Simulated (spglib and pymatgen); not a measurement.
Simulated powder pattern, Fe Kα, λ = 1.93735 Å (kinematic, ideal powder, no thermal factors, no anomalous dispersion; the 14 strongest lines at most, above 1 %, up to 2θ = 90°):

```
2θ (°)  I/Imax (%)
------  ----------
12.97           38
13.47          100
14.31           31
14.68           93
19.36           28
20.57           21
22.10           21
24.44           17
31.88           19
39.80           14
43.08           44
49.96           15
51.60           18
53.00           20
```

Pick the candidate that matches the pattern.
(A) Ta3In2Cl9, C2/m (No. 12), a = 10.9376 Å, b = 15.5529 Å, c = 9.6249 Å, α = γ = 90.00°, β = 117.02°
(B) Na3InCl6, P-31c (No. 163), a = b = 6.8924 Å, c = 12.3946 Å, α = β = 90.00°, γ = 120.00°
(C) In5S5Cl, P2₁/m (No. 11), a = 8.9841 Å, b = 3.9357 Å, c = 15.2270 Å, α = γ = 90.00°, β = 93.69°
(D) InTeCl, P2₁/c (No. 14), a = 7.6216 Å, b = 14.2931 Å, c = 7.2035 Å, α = γ = 90.00°, β = 93.09°

A, Ta3In2Cl9, C2/m (No. 12), a = 10.9376 Å, b = 15.5529 Å, c = 9.6249 Å, α = γ = 90.00°, β = 117.02°

Other candidates: In5S5Cl, DFT-relaxed, Materials Project mp-31263; InTeCl, DFT-relaxed, Materials Project mp-504630; Na3InCl6, DFT-relaxed, Materials Project mp-23503.

The structure is the DFT-relaxed one (GGA, GGA+U or r2SCAN) of Materials Project entry mp-662572. Worked out with spglib and pymatgen to 0.01 Å.
